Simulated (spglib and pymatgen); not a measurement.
Space group Pnma (No. 62); a = 5.311 Å, b = 7.372 Å, c = 5.168 Å, α = 90.00°, β = 90.00°, γ = 90.00°

```csv
atom,site,symmetry,x,y,z
Dy,4c,.m.,0.0521,0.2500,0.9877
Al,4b,-1,0.0000,0.0000,0.5000
O,4c,.m.,0.4786,0.2500,0.0842
O,8d,1,0.2072,0.5446,0.2071
```

Q: Expand the sites to the full conventional cell.

A: 20 atoms, in fractional coordinates:

```tsv
atom	x	y	z
Dy	0.0521	0.2500	0.9877
Dy	0.4479	0.7500	0.4877
Dy	0.5521	0.2500	0.5123
Dy	0.9479	0.7500	0.0123
Al	0.0000	0.0000	0.5000
Al	0.0000	0.5000	0.5000
Al	0.5000	0.0000	0.0000
Al	0.5000	0.5000	0.0000
O	0.0214	0.7500	0.5842
O	0.4786	0.2500	0.0842
O	0.5214	0.7500	0.9158
O	0.9786	0.2500	0.4158
O	0.2072	0.5446	0.2071
O	0.2072	0.9554	0.2071
O	0.2928	0.0446	0.7071
O	0.2928	0.4554	0.7071
O	0.7072	0.5446	0.2929
O	0.7072	0.9554	0.2929
O	0.7928	0.0446	0.7929
O	0.7928	0.4554	0.7929
```

Structure: Materials Project mp-756630, relaxed with DFT. Analysis: spglib and pymatgen, 0.01 Å.
